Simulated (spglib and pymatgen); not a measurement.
## La(CoB)2: a form to analyse

Space group I4/mmm (No. 139); a = b = 3.584 Å, c = 10.248 Å, α = β = γ = 90.00°

```csv
atom,site,symmetry,x,y,z
La,2a,4/mmm,0.0000,0.0000,0.0000
Co,4d,-4m2,0.0000,0.5000,0.2500
B,4e,4mm,0.0000,0.0000,0.3312
```

**Question.** Compute the powder pattern for Co Kα radiation (λ = 1.79026 Å).

**Answer.** Simulated powder pattern, Co Kα, λ = 1.79026 Å (kinematic, ideal powder, no thermal factors, no anomalous dispersion; the 30 strongest lines at most, above 1 %, up to 2θ = 90°):

| 2θ (°) | d (Å) | I/Imax (%) | hkl |
|---|---|---|---|
| 30.68 | 3.383 | 76 | (101) |
| 40.90 | 2.562 | 36 | (004) |
| 42.44 | 2.473 | 46 | (103) |
| 46.41 | 2.272 | 100 | (112) |
| 59.93 | 1.792 | 27 | (200) |
| 60.41 | 1.779 | 12 | (105) |
| 68.83 | 1.584 | 16 | (211) |
| 75.11 | 1.469 | 24 | (204) |
| 76.17 | 1.451 | 17 | (213) |
| 78.39 | 1.416 | 25 | (116) |
| 82.67 | 1.355 | 5.2 | (107) |
| 88.66 | 1.281 | 4.0 | (008) |
| 89.87 | 1.267 | 9.3 | (220) |

Structure: Materials Project mp-2967, relaxed with DFT. By spglib and pymatgen, symprec 0.01 Å.
